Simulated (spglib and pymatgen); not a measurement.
**Cs$_{2}$W$_{3}$SeO$_{12}$ in P6₃**

```cif
data_Cs4O24Se2W6
_chemical_formula_sum 'Cs4 W6 Se2 O24'
_space_group_name_H-M_alt 'P63'
_space_group_IT_number 173
_space_group_name_Hall 'P 6c'
_cell_length_a 7.36013
_cell_length_b 7.36013
_cell_length_c 13.16243
_cell_angle_alpha 90.000
_cell_angle_beta 90.000
_cell_angle_gamma 120.000
loop_
_atom_site_label
_atom_site_type_symbol
_atom_site_symmetry_multiplicity
_atom_site_Wyckoff_symbol
_atom_site_fract_x
_atom_site_fract_y
_atom_site_fract_z
_atom_site_occupancy
Cs1 Cs 2 b 0.66667 0.33333 0.22130 1
Cs2 Cs 2 b 0.33333 0.66667 0.09460 1
W1 W 6 c 0.18760 0.33840 0.39460 1
Se1 Se 2 a 0.00000 0.00000 0.17690 1
O1 O 6 c 0.12650 0.24930 0.23170 1
O2 O 6 c 0.08970 0.54100 0.35500 1
O3 O 6 c 0.24770 0.12000 0.40200 1
O4 O 6 c 0.39440 0.19110 0.02470 1
```

Question: Can this crystal be polar, piezoelectric or chiral, and how many independent tensor components has it?

Answer: 
- Point group: 6
- Centre of inversion: no
- Chiral (Sohncke) group: yes
- Spontaneous polarisation: allowed, components z
- Dielectric tensor: 2 independent; non-zero ε11, ε22, ε33
- Piezoelectric tensor: 4 independent; non-zero d14, d15, d24, d25, d31, d32, d33
- Elastic tensor: 5 independent; non-zero C11, C12, C13, C22, C23, C33, C44, C55, C66

(Cartesian frame: a along x, b in the xy plane; Voigt indices.)

The structure is the DFT-relaxed one (GGA, GGA+U or r2SCAN) of Materials Project entry mp-18371. Worked out with spglib and pymatgen to 0.01 Å.
